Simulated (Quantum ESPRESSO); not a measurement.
An isovalent swap in Ba2MgH6: field gradients

Host, cell and atoms relaxed with PBE and no dispersion term (field gradients by the PAW reconstruction of the field gradient on a scalar-relativistic PBE ground state (a modified build of Quantum ESPRESSO, JTH datasets), 30 Ha, k-mesh 5×5×5 through Γ):

```
site                        site symmetry  Vzz (10²¹ V/m²)   η_Q   ∣C_Q∣ (MHz)
--------------------------  -------------  ---------------  ----  ------------
Ba (atoms 1, 2)                        3m            -4.18  0.00  24.7 (¹³⁷Ba)
Mg (atom 3)                           -3m             0.89  0.00   4.30 (²⁵Mg)
H (atoms 4, 5, 6, 7, 8, 9)              m             0.25  0.22    0.017 (²H)
```

Its cell: a = 5.7344 Å, b = 5.7344 Å, c = 4.5470 Å, α = 90.00°, β = 90.00°, γ = 120.00°.

Changed cell (atom 1 is the new one; 30 Ha, k-mesh 5×5×5 through Γ):

```
CELL_PARAMETERS angstrom
      5.62127     0.00000     0.00000
     -2.81063     4.86816     0.00000
      0.00000     0.00000     4.39168
ATOMIC_POSITIONS crystal
  Sr 0.66667 0.33333 0.25407
  Ba 0.33333 0.66667 0.73143
  Mg 0.00000 0.00000 0.00309
  H  0.82393 0.64785 0.77173
  H  0.17276 0.34552 0.23207
  H  0.35215 0.17607 0.77173
  H  0.65448 0.82724 0.23207
  H  0.82393 0.17607 0.77173
  H  0.17276 0.82724 0.23207
```
The cell was made here from a computed Materials Project entry: one of 2 Ba replaced by Sr, cell and atoms relaxed (PBE without dispersion, pw.x of Quantum ESPRESSO, symmetry kept). The parent is Ba2MgH6 in P-3m1; whether this form has been observed was not checked. The swapped cell is a model, not a known phase. Stability against distortions was not tested.

Quadrupole moments taken as inputs (sizes, barn, from the tables of PySCF and pymatgen): ¹³⁷Ba 0.245, ²⁵Mg 0.199, ²H 0.00286, ⁸⁷Sr 0.305.

Convention: |Vzz| is the largest principal value, η_Q = (Vxx − Vyy)/Vzz, |C_Q| = |eQVzz/h|. Cores are frozen. Against all-electron runs on small test molecules, this scheme's |Vzz| missed by −3 to +1 % on H. Sr, Ba, Mg had no test against all-electron runs. Spin–orbit coupling is left out, a limit on Ba.

What do the sites of the changed cell show?


```tsv
site	distance to atom 1 (Å)	Vzz (10²¹ V/m²)	η_Q	∣C_Q∣ (MHz)
Sr (atom 1)	–	-2.32	0.00	17.1
Ba (atom 2)	3.86	-5.72	0.00	33.9
Mg (atom 3)	3.43	0.94	0.00	4.51
H1 (atoms 4, 6, 8)	2.61	0.22	0.28	0.015
H2 (atoms 5, 7, 9)	2.81	0.31	0.02	0.021
```
The swap repeats in every cell, so this is an ordered compound and not a dilute impurity.
